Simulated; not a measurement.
# Bands, cutoff and cost in G0W0 for MgWSe2O (heterobilayer)

How do accuracy and time trade against each other in G0W0 on MgWSe2O (heterobilayer)?

Calculated with an electronic-structure code; G0W0 on PBEsol, plane waves, PAW.

### Step 1. Starting point

The cell holds 5 atoms: 1 W, 2 Se, 1 Mg and 1 O. Its edges and angles: a = 3.257 Å, b = 3.257 Å, c = 35.800 Å, α = 90.0°, β = 90.0°, γ = 120.0°. Regions: layer 1 (WSe2), 3 atoms (1 W and 2 Se); layer 2 (MgO-hc), 2 atoms (1 Mg and 1 O). Vacuum lies along c.

The structure was relaxed with PBEsol-D3(BJ). The runs that relaxed it are not among those shown. Spin-orbit coupling is left out unless a step names it. The default PAW set here is soft_2. Its files were made with PBE. The Coulomb interaction is cut off across the vacuum.

### Step 2. 196 empty bands, screening to 41 eV

G0W0 replaces the xc potential by the self-energy, built once from these orbitals. Only a window of levels is corrected, while the sums run over the empty bands that the input names.

Input file input.yaml:

```yaml
crystal:
  lattice:
    - [3.2572298394, 0.0, 0.0]
    - [-1.6286149197, 2.8208437869, 0.0]
    - [0.0, 0.0, 35.8]
  atoms:
    - { symbol: W, position: [0.3333333333, 0.6666666667, 0.4584223047] }
    - { symbol: Se, position: [0.6666666667, 0.3333333333, 0.505050868] }
    - { symbol: Se, position: [0.6666666667, 0.3333333333, 0.4116829868] }
    - { symbol: Mg, position: [0.6666666667, 0.3333333333, 0.5875681297] }
    - { symbol: O, position: [0.3333333333, 0.6666666667, 0.5883170132] }
  periodic: [true, true, false]
kpoints:
  mp_grid: { grid: [6, 6, 1] }
hamiltonian:
  xc: pbesol
scf:
  occupations: { method: fixed }
gw:
  n_empty_bands: 196
  ecut_chi: 41
  qp_bands: [v2, c2]
  qp_kpoints: band_edges
  screening: { model: contour_deformation }
```

Command:

```sh
$ dft run input.yaml --threads 4 --pin off --max-ram 17510MiB --backend cpu --events-out ev --progress --plain --runs-dir out
```

Numbers of over 12 decimals in the logs are rounded to 6 here.

Output:

```text
Engine: dft, aarch64-unknown-linux-gnu
Pseudopotentials: kind: paw
Pseudopotential: W, paw, valence charge 14, recommended cutoff 420 eV (normal), W.paw
Pseudopotential: Se, paw, valence charge 16, recommended cutoff 420 eV (normal), Se.paw
Pseudopotential: Mg, paw, valence charge 10, recommended cutoff 420 eV (normal), Mg.paw
Pseudopotential: O, paw, valence charge 6, recommended cutoff 420 eV (normal), O.paw
Functional definition: PBEsol
  exchange = pbesol_x
  correlation = pbesol_c
Crystal: 5 atoms, lattice volume = 328.935 Å³
Basis set: ecut = 420 eV, 6563 PW (Γ)
Bands: 38, of which v1, the nominal top of the filled ones, is band 31 counted from 1 (30 counted from 0)
Symmetry: 6 space group operations
Space group: P3m1 (ITA 156), of the structure as read, at distance tolerance 6.9e-5 Å
k-points: 7 of 36 (time reversal used)
Non-local potential: W, projectors of the file, l = 0: 3, l = 1: 2, l = 2: 2, l = 3: 1
Non-local potential: Se, projectors of the file, l = 0: 2, l = 1: 2, l = 2: 3, l = 3: 1
Non-local potential: Mg, projectors of the file, l = 0: 3, l = 1: 2, l = 2: 1
Non-local potential: O, projectors of the file, l = 0: 2, l = 1: 2, l = 2: 1
PAW form: soft (Blöchl's): semilocal exchange-correlation on the pseudo side does not see the compensation charge
PAW frozen core: W, regenerated for the run's functional, and the local potential with it (the file was generated under x = pbe(κ = 0.804, μ = 0.219515), c = pbe(β = 0.066725))
PAW frozen core: Se, regenerated for the run's functional, and the local potential with it (the file was generated under x = pbe(κ = 0.804, μ = 0.219515), c = pbe(β = 0.066725))
PAW frozen core: Mg, regenerated for the run's functional, and the local potential with it (the file was generated under x = pbe(κ = 0.804, μ = 0.219515), c = pbe(β = 0.066725))
PAW frozen core: O, regenerated for the run's functional, and the local potential with it (the file was generated under x = pbe(κ = 0.804, μ = 0.219515), c = pbe(β = 0.066725))
PAW one-centre angular grid: W, 590 points (default); XC on 64 Gauss nodes
PAW one-centre angular grid: Se, 590 points (default); XC on 64 Gauss nodes
PAW one-centre angular grid: Mg, 110 points (default); XC on 64 Gauss nodes
PAW one-centre angular grid: O, 110 points (default); XC on 64 Gauss nodes
Initial density: superposition of atomic densities (neutral atoms: chi_scale 0, normalization atom), corrected by the library's trained network
Initial wavefunctions: pseudopotential atomic-orbital guess
Functional: x = pbesol(κ = 0.804, μ = 0.123457), c = pbesol(β = 0.046)
SCF iter   1: F=—  HF=-23581.558079 eV  |F-HF|=—  |Δ(HF+E_count)|=         —  Δρ=4.48e-3  dr2=9.81e-2  ethr=1.77e-3  ⟨swp⟩=7.1  Hψ=1112  notcnv=0  defer=35
preconditioner: auto → Resta (q_TF=auto, 2.066 Å⁻¹)  ε∞=2.2  [insulator: Δε(μ)=1.734 eV  Ē_g=9.664 eV  n_scr=22 (ndim 8)  ℏωp=10.4 eV  f_vac=0.725  ε∞_Penn≈2.2  vacuum switching on, ρ_ref=6.8e-3 e/Å³]
SCF iter   2: F=—  HF=-23581.559270 eV  |F-HF|=—  |Δ(HF+E_count)|=   1.19e-3  Δρ=3.19e-3  dr2=1.63e-1  ethr=1.58e-4  ⟨swp⟩=4.4  Hψ=598  notcnv=0  defer=35
SCF iter   3: F=—  HF=-23581.545200 eV  |F-HF|=—  |Δ(HF+E_count)|=   1.41e-2  Δρ=1.25e-3  dr2=2.26e-2  ethr=1.58e-4  ⟨swp⟩=3.9  Hψ=370  notcnv=0  defer=35
SCF iter   4: F=—  HF=-23581.544395 eV  |F-HF|=—  |Δ(HF+E_count)|=   8.05e-4  Δρ=7.02e-4  dr2=1.98e-3  ethr=3.64e-5  ⟨swp⟩=3.3  Hψ=408  notcnv=0  defer=35
SCF iter   5: F=—  HF=-23581.544983 eV  |F-HF|=—  |Δ(HF+E_count)|=   5.88e-4  Δρ=3.49e-4  dr2=4.67e-4  ethr=3.19e-6  ⟨swp⟩=3.0  Hψ=437  notcnv=0  defer=35
SCF iter   6: F=—  HF=-23581.545103 eV  |F-HF|=—  |Δ(HF+E_count)|=   1.19e-4  Δρ=1.23e-4  dr2=3.45e-5  ethr=7.53e-7  ⟨swp⟩=3.0  Hψ=392  notcnv=0  defer=35
SCF iter   7: F=—  HF=-23581.545130 eV  |F-HF|=—  |Δ(HF+E_count)|=   2.75e-5  Δρ=3.14e-5  dr2=5.45e-6  ethr=5.57e-8  ⟨swp⟩=3.6  Hψ=538  notcnv=0  defer=35
SCF iter   8: F=—  HF=-23581.545131 eV  |F-HF|=—  |Δ(HF+E_count)|=   3.72e-7  Δρ=1.11e-5  dr2=3.91e-7  ethr=8.79e-9  ⟨swp⟩=3.3  Hψ=409  notcnv=0  defer=35
SCF iter   9: F=-23581.545131 eV  HF=-23581.545131 eV  |F-HF|=1.49e-8  |Δ(HF+E_count)|=   7.43e-7  Δρ=3.90e-6  dr2=5.06e-8  ethr=1.61e-10  ⟨swp⟩=24.1  Hψ=1797  notcnv=0
SCF 1 converged in 9 iterations: F = -23581.545131 eV  dr2 = 5.06e-8
  greatest PAW one-centre occupation: 1.000 electrons in one spin orbital (limit 2), on the Mg atom at site 3 (counted from 0), in its partial waves of l = 1
NSCF: frozen V_eff on 7 k-points
G₀W₀ screening: q 1/7
[... further progress lines ...]
SCF converged after 9 iterations
Free energy (F): -23581.545131 eV
Harris-Foulkes:  -23581.545131 eV  (|F-HF|=1.49e-8)
Internal energy: -23581.545131 eV  (E = F + TS)
E sigma→0 (E₀):  -23581.545131 eV
Fermi energy:    -5.238615 eV
--- Per-component energies (eV) ---
  E_band       = -2164.266249
  E_kinetic    = 943.848795
  E_local      = -242073.399730  (includes V_loc(G=0)·N_el)
  E_nonlocal   = -1036.817271
  E_hartree    = 120162.002540
  E_xc         = -576.037908
  E_vxc        = -568.937015  (∫ρ·V_xc dr)
  E_paw        = -12605.016814  (= ΣΔE_a)
  E_vpaw       = 247.043139  (= ΣTr[D̂ρ^β])
  E_aug_tail   = 0.001190  (compensation charges beyond the density's cutoff)
  E_ewald      = 111601.541224
  E_core_change = 2.332843  (= ΣΔE_core)
  E_smearing   = -0.000000  (= −TS)
  E_closure    = -0.000000  (closes the sum)
  Σ components = -23581.545131   (vs F -23581.545131, Δ=0.00e0)
--- Band table (eV; the first three rows and the last of 7) ---
  k-point 0: bands = [... 27 lower, -6.4030, -5.9967, -5.9967, -5.5036, -2.1493, -2.1493, -1.9595 (-1.9595°), -1.9595 (-1.9595°), ... 3 higher]
  k-point 1: bands = [... 27 lower, -6.6095, -6.1888, -6.0552, -5.6794, -3.0611, -2.5974, -2.4288, -1.5408 (-1.5408°), ... 3 higher]
  k-point 2: bands = [... 27 lower, -6.5633, -6.4016, -6.1519, -5.9670, -3.0341, -2.8240, -1.9047, -0.8598, ... 3 higher]
  k-point 6: bands = [... 27 lower, -7.4195, -7.1018, -5.7344, -5.2386, -3.5019, -2.4742, -1.6771, -0.1429, ... 3 higher]
  ° read free of the cell's end (the report's vacuum.weakly_bound_levels)
--- G₀W₀: contour deformation, 6 samples at zero and on the imaginary axis and 1 off it, 36 q-points, 196 empty bands' worth ---
  eigenvalues of the whole cell's RPA ε∞ on this k-mesh (on a slab, of 1 + 4πα/V) = 1.2149, 3.8271, 3.8271; static W/v taken at q = 0 is 0.442777
  gw.qp_kpoints: band_edges: 7 of 7 stored k-points solved, in 1 pass; an edge of the gap read off the rows below is read off those points alone
    ik  band        ε_KS         Σx   Σc(E_QP)       V_xc       Z   E_QP_lin       E_QP  E_QP is
     0    30     -5.9967   -25.9254     5.1491   -20.0119  0.6880    -6.7918    -6.7611  root
     0    31     -5.5036   -19.3365     1.7692   -17.5023  0.7343    -5.5687    -5.5686  root
     0    32     -2.1493   -13.8111    -3.4943   -18.2852  0.7458    -1.1326    -1.1695  root
     0    33     -2.1493   -13.8111    -3.4943   -18.2852  0.7458    -1.1326    -1.1695  root
     1    30     -6.0552   -25.9076     5.1669   -19.9586  0.6867    -6.8703    -6.8373  root
     1    31     -5.6794   -20.5106     2.2515   -18.1428  0.7261    -5.7960    -5.7957  root
     1    32     -3.0611   -12.9729    -3.2158   -17.0123  0.7494    -2.2152    -2.2375  root
     1    33     -2.5974   -13.7613    -3.5912   -18.3267  0.7529    -1.5901    -1.6232  root
     2    30     -6.1519   -25.4622     4.9639   -19.7392  0.6886    -6.9418    -6.9110  root
     2    31     -5.9670   -22.8141     4.3649   -17.7504  0.6836    -6.6943    -6.6658  root
     2    32     -3.0341   -13.8395    -3.4662   -18.1662  0.7418    -2.1480    -2.1735  root
     2    33     -2.8240   -15.3317    -3.6263   -19.9349  0.7349    -1.8098    -1.8470  root
     3    30     -6.0350   -19.7299     2.5008   -17.1066  0.7414    -6.1579    -6.1575  root
     3    31     -5.8580   -23.4531     4.7017   -17.9868  0.6796    -6.6577    -6.6226  root
     3    32     -2.6566   -16.5900    -4.0592   -21.6937  0.7248    -1.5656    -1.6120  root
     3    33     -2.3472   -14.8280    -4.0700   -19.8244  0.7235    -1.3794    -1.4208  root
     4    30     -6.1193   -20.4928     2.5830   -17.7143  0.7145    -6.3162    -6.3148  root
     4    31     -5.9371   -21.5643     3.1299   -18.0901  0.7081    -6.2862    -6.2814  root
     4    32     -3.5141   -13.4517    -3.0600   -17.3227  0.7502    -2.6838    -2.7030  root
     4    33     -2.6707   -14.6149    -3.7508   -19.3083  0.7347    -1.6923    -1.7281  root
     5    30     -5.8662   -22.4953     4.0371   -17.8441  0.6904    -6.4998    -6.4802  root
     5    31     -5.7365   -19.5931     1.8706   -17.6929  0.7304    -5.7661    -5.7661  root
     5    32     -2.9956   -14.7806    -3.4176   -19.0988  0.7393    -2.0666    -2.0950  root
     5    33     -2.2839   -15.9622    -4.2866   -21.2696  0.7194    -1.2115    -1.2631  root
     6    30     -5.7344   -23.8520     4.7610   -18.3331  0.6815    -6.5253    -6.4923  root
     6    31     -5.2386   -18.5107     0.7658   -17.9591  0.7438    -5.0252    -5.0243  root
     6    32     -3.5019   -15.5948    -3.3243   -19.9086  0.7419    -2.4810    -2.5124  root
     6    33     -2.4742   -12.4832    -3.7269   -17.0797  0.7496    -1.5784    -1.6045  root
```

The job ended after 69 s (4 threads of Arm Neoverse V1, shared host; peak memory 2 GiB; 4.4 min of CPU time).

Numbers from this step:

| Property | Result |
| --- | --- |
| bands summed | 227 |
| plane waves in the screening matrix | 199 |
| q-points in the mesh | 36 |
| G0W0 gap on the mesh | 2.321 eV |
| k of the valence top | 0.3333, 0.3333, 0 |
| k of the conduction bottom | 0.1667, 0.1667, 0 |
| starting gap on the mesh | 1.725 eV |
| Z at the valence top | 0.7438 |
| Z at the conduction bottom | 0.7502 |
| least direct G0W0 gap on the computed points | 2.512 eV |

The gap on the mesh goes from 1.72 eV to 2.32 eV, a correction of +0.60 eV. Between the two edge states, bare exchange in place of the xc potential would open the gap by 4.42 eV, and correlation takes back 3.83 eV.

### Step 3. 485 empty bands, screening to 75 eV

Bands and screening cutoff are moved together, since each hides the error of the other.

input.yaml: that of step 2 with these lines changed.

```diff
@@ -18,5 +18,6 @@
   occupations: { method: fixed }
+  convergence: { dr2_threshold: 1.0e-10 }
 gw:
-  n_empty_bands: 196
-  ecut_chi: 41
+  n_empty_bands: 485
+  ecut_chi: 75.0
   qp_bands: [v2, c2]
```

Output:

```text
[...]
Crystal: 5 atoms, lattice volume = 328.935 Å³
Basis set: ecut = 420 eV, 6563 PW (Γ)
Bands: 38, of which v1, the nominal top of the filled ones, is band 31 counted from 1 (30 counted from 0)
[... 1 set-up line left out ...]
[...]
k-points: 7 of 36 (time reversal used)
[...]
SCF iter   1: F=—  HF=-23581.558079 eV  |F-HF|=—  |Δ(HF+E_count)|=         —  Δρ=4.48e-3  dr2=9.81e-2  ethr=1.77e-3  ⟨swp⟩=7.1  Hψ=1112  notcnv=0  defer=35
[...]
SCF iter  14: F=-23581.545131 eV  HF=-23581.545131 eV  |F-HF|=2.69e-10  |Δ(HF+E_count)|=  1.46e-10  Δρ=2.62e-8  dr2=1.63e-11  ethr=1.00e-12  ⟨swp⟩=1.7  Hψ=582  notcnv=0
SCF 1 converged in 14 iterations: F = -23581.545131 eV  dr2 = 1.63e-11
[...]
NSCF: frozen V_eff on 7 k-points
G₀W₀ screening: q 1/7
[... further progress lines ...]
SCF converged after 14 iterations
Free energy (F): -23581.545131 eV
[...]
Internal energy: -23581.545131 eV  (E = F + TS)
E sigma→0 (E₀):  -23581.545131 eV
Fermi energy:    -5.238676 eV
[...]
--- Band table (eV; the first three rows and the last of 7) ---
  k-point 0: bands = [... 27 lower, -6.4030, -5.9969, -5.9969, -5.5037, -2.1493, -2.1493, -1.9596 (-1.9596°), -1.9596 (-1.9596°), ... 3 higher]
  k-point 1: bands = [... 27 lower, -6.6097, -6.1889, -6.0554, -5.6795, -3.0611, -2.5974, -2.4288, -1.5408 (-1.5408°), ... 3 higher]
  k-point 2: bands = [... 27 lower, -6.5634, -6.4016, -6.1521, -5.9672, -3.0342, -2.8240, -1.9048, -0.8598, ... 3 higher]
  k-point 6: bands = [... 27 lower, -7.4197, -7.1020, -5.7346, -5.2387, -3.5020, -2.4743, -1.6772, -0.1429, ... 3 higher]
  ° read free of the cell's end (the report's vacuum.weakly_bound_levels)
[...]
0    30     -5.9969   -25.9255     5.0756   -20.0119  0.6842    -6.8716    -6.8349  root
     0    31     -5.5037   -19.3364     1.5354   -17.5023  0.7275    -5.8049    -5.8024  root
     0    32     -2.1493   -13.8111    -3.8207   -18.2852  0.7395    -1.4818    -1.4959  root
     0    33     -2.1493   -13.8111    -3.8207   -18.2852  0.7395    -1.4818    -1.4959  root
     1    30     -6.0554   -25.9077     5.0973   -19.9586  0.6830    -6.9461    -6.9072  root
     1    31     -5.6795   -20.5104     2.0226   -18.1428  0.7194    -6.0281    -6.0244  root
     1    32     -3.0611   -12.9728    -3.4936   -17.0122  0.7433    -2.5067    -2.5154  root
     1    33     -2.5974   -13.7613    -3.8770   -18.3266  0.7474    -1.8949    -1.9091  root
[...]
6    30     -5.7346   -23.8522     4.7116   -18.3332  0.6738    -6.5801    -6.5420  root
     6    31     -5.2387   -18.5107     0.4619   -17.9591  0.7378    -5.3285    -5.3283  root
     6    32     -3.5020   -15.5949    -3.6511   -19.9086  0.7342    -2.8274    -2.8393  root
     6    33     -2.4743   -12.4831    -3.9802   -17.0797  0.7448    -1.8463    -1.8580  root
```

It took 6.2 min on 4 threads; peak memory 5.3 GiB; 24 min of CPU time.

This step gave:

| Item | Value |
| --- | --- |
| bands summed | 516 |
| plane waves in the screening matrix | 459 |
| q-points in the mesh | 36 |
| G0W0 gap on the mesh | 2.352 eV |
| k of the valence top | 0.3333, 0.3333, 0 |
| k of the conduction bottom | 0.1667, 0.1667, 0 |
| starting gap on the mesh | 1.724 eV |
| Z at the valence top | 0.7378 |
| Z at the conduction bottom | 0.7442 |
| least direct G0W0 gap on the computed points | 2.489 eV |

Against the run with 6×6×1 mesh, 196 empty bands, screening to 41 eV, the gap moves by +0.03 eV.

### Step 4. Side by side

Times are wall times on 4 threads of Arm Neoverse V1, shared host, good to a factor of about two.

```
 mesh        files            frequency  bands summed  cutoff (eV)  start (eV)  G0W0 (eV)     time  host memory (GiB)
6×6×1  default PAW  contour deformation           227           41       1.725      2.321     69 s                2.0
6×6×1  default PAW  contour deformation           516           75       1.724      2.352  6.2 min                5.3
```

How the two edges are built up, in eV (the quasiparticle level is the starting level plus Σx plus Σc less Vxc):

```csv
run,edge,start,Σx,Σc,Vxc,Z,QP
227 bands,valence top,-5.24,-18.51,0.77,-17.96,0.74,-5.02
227 bands,conduction bottom,-3.51,-13.45,-3.06,-17.32,0.75,-2.70
516 bands,valence top,-5.24,-18.51,0.46,-17.96,0.74,-5.33
516 bands,conduction bottom,-3.51,-13.45,-3.33,-17.32,0.74,-2.98
```

### Step 5. Summary of results

- 227 bands, 41 eV: 2.321 eV
- 516 bands, 75 eV: 2.352 eV
- estimated limit in bands and cutoff: 2.38 eV
- mesh and start: 6×6×1, PBEsol

**Reading.** A line in one over the bands through the two rungs gives 2.38 eV, +0.02 eV from the top rung; with two points alone it is an unchecked estimate. The rungs stand 0.05 eV (227 bands) and 0.02 eV (516 bands) from it. From 227 to 516 bands the gap moves by +0.03 eV while the time grows 5.4-fold. Σc changes by −0.30 eV at the valence top and −0.27 eV at the conduction bottom, so the levels themselves move more than the gap between them. The mesh in the plane is coarse for a sheet; gap and any exciton binding can still move on denser ones. The many-body steps are scalar-relativistic: spin-orbit coupling is not in them.

[Paths, hosts, dates, memory and timing lines, banners, echoed tables and standing remarks are left out of the program output.]

[Logs are printed without paths, hosts, clocks, repeated set-up lines and the standing remarks that a program may print on its own settings, such as how far it seeks lower states.]

[Runs of the session that timed out or met a known fault of the program may be left out.]

[Cells called generated may have been cut or substituted from an entry of the Crystallography Open Database or the Materials Project.]

[Hosts, paths, dates, database ids (printed as entryN), source tags and the programs' standing remarks are cut or masked in the printed files.]
